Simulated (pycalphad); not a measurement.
An equivalent pycalphad script:

```python
from pycalphad import Database, equilibrium, calculate, variables as v
import numpy as np
db = Database('COST507.tdb')
comps = ['MG', 'FE', 'CU', 'VA']
phases = ['BCC_A2', 'CUMG2', 'FCC_A1', 'HCP_A3', 'LAVES_C15', 'LIQUID']
eq = equilibrium(db, comps, phases, {v.X('FE'): 0.005, v.X('CU'): 0.001, v.T: np.arange(1650, 349, -50), v.P: 101325, v.N: 1}, output=['HM', 'SM'])
```

Source of the numbers: pycalphad with the COST 507 light-alloy database (1999); pressure 1 atm. No gas phase is included, though pure Mg would boil below 1650 K. The data set is of 1999 and partly superseded. Not assessed as a whole: an extrapolation from subsystems, which can miss ternary compounds. Amounts are mole fractions of atoms. Kinetics are ignored, which matters at the lower temperatures.

Results at three of the temperatures:

```
T = 1500.00 K, P = 101325 Pa, N = 1 mol of atoms
G = -88942 J/mol, H = 46324 J/mol, S = 90.18 J/(mol K)  (SER reference)
chemical potentials (J/mol): Mg -88880, Fe -80818, Cu -191350
phase             fraction      x(Mg)      x(Fe)      x(Cu)
LIQUID              0.9993     0.9947     0.0043     0.0010
FCC_A1              0.0007     0.0032     0.9967   1.02e-05
```

```
T = 1250.00 K, P = 101325 Pa, N = 1 mol of atoms
G = -67180 J/mol, H = 37508 J/mol, S = 83.75 J/(mol K)  (SER reference)
chemical potentials (J/mol): Mg -67123, Fe -60502, Cu -157018
phase             fraction      x(Mg)      x(Fe)      x(Cu)
LIQUID              0.9962     0.9978     0.0012     0.0010
FCC_A1              0.0038     0.0012     0.9988   4.21e-06
```

```
T = 1050.00 K, P = 101325 Pa, N = 1 mol of atoms
G = -51018 J/mol, H = 30565 J/mol, S = 77.70 J/(mol K)  (SER reference)
chemical potentials (J/mol): Mg -50965, Fe -45692, Cu -130702
phase             fraction      x(Mg)      x(Fe)      x(Cu)
LIQUID              0.9953     0.9987   0.000282     0.0010
BCC_A2              0.0047   0.000293     0.9997   8.61e-07
```

Changes of the phase set, refined by bisection:

| T (K) | phases above | phases below |
|---|---|---|
| 1537.5 | liquid | fcc + liquid |
| 1183.4 | fcc + liquid | bcc + liquid |
| 922.1 | bcc + liquid | bcc + hcp + liquid |
| 759.7 | bcc + hcp + liquid | bcc + CUMG2 + hcp |

Database names, with the compositions (at.%) that they take in these runs: CUMG2: Mg 67 Cu 33. FCC_A1 is fcc; BCC_A2 is bcc.
